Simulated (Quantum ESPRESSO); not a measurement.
Field gradients of Cs2LiTlCl6 from PBE PAW (JTH datasets; density from pw.x of a modified build of Quantum ESPRESSO, gradients reconstructed from it by a script). The input of pw.x:

```
&CONTROL
  calculation = 'scf'
  prefix = 'x'
  pseudo_dir = './pseudo'
  outdir = './out'
  tprnfor = .true.
/
&SYSTEM
  ibrav = 0
  nat = 10
  ntyp = 4
  ecutwfc = 50
  ecutrho = 200
  occupations = 'fixed'
  nbnd = 42
/
&ELECTRONS
  conv_thr = 1e-11
/
ATOMIC_SPECIES
Cs 132.905 Cs.GGA_PBE-JTH.UPF
Li 6.940 Li.GGA_PBE-JTH.UPF
Tl 204.380 Tl.GGA_PBE-JTH.UPF
Cl 35.450 Cl.GGA_PBE-JTH.UPF
CELL_PARAMETERS angstrom
    0.000000000000     5.301045000000     5.301045000000
    5.301045000000     0.000000000000     5.301045000000
    5.301045000000     5.301045000000     0.000000000000
ATOMIC_POSITIONS crystal
Cs     0.750000000000     0.750000000000     0.750000000000
Cs     0.250000000000     0.250000000000     0.250000000000
Li     0.500000000000     0.500000000000     0.500000000000
Tl     0.000000000000     0.000000000000     0.000000000000
Cl     0.750920000000     0.249080000000     0.249080000000
Cl     0.249080000000     0.750920000000     0.750920000000
Cl     0.249080000000     0.750920000000     0.249080000000
Cl     0.750920000000     0.249080000000     0.750920000000
Cl     0.249080000000     0.249080000000     0.750920000000
Cl     0.750920000000     0.750920000000     0.249080000000
K_POINTS automatic
4 4 4 0 0 0
```
Geometry: a computed entry of the Materials Project; it was not checked against measured cells. It is Cs2LiTlCl6 in Fm-3m; whether this form has been observed was not checked. Stability against distortions was not tested.

Vzz is the sum of three terms, each taken along its main axis: the smooth valence density, the ions (nucleus and frozen core) with the augmentation charges of all other spheres, and the all-electron minus smooth density in the atom's own sphere. The split hangs on the datasets.  Cores are frozen. Against all-electron runs on small test molecules, this scheme's |Vzz| missed by −3 to −9 % on Cl.

```tsv
site	smooth valence density	ions and other spheres	own sphere	Vzz (a.u.)
Cl (atoms 5, 6, 7, 8, 9, 10)	0.016	0.104	(withheld)	(withheld)
```

Task: Complete the blanks.

Result: 
- Cl (atoms 5, 6, 7, 8, 9, 10), own sphere: 1.470
- Cl (atoms 5, 6, 7, 8, 9, 10), Vzz (a.u.): 1.589
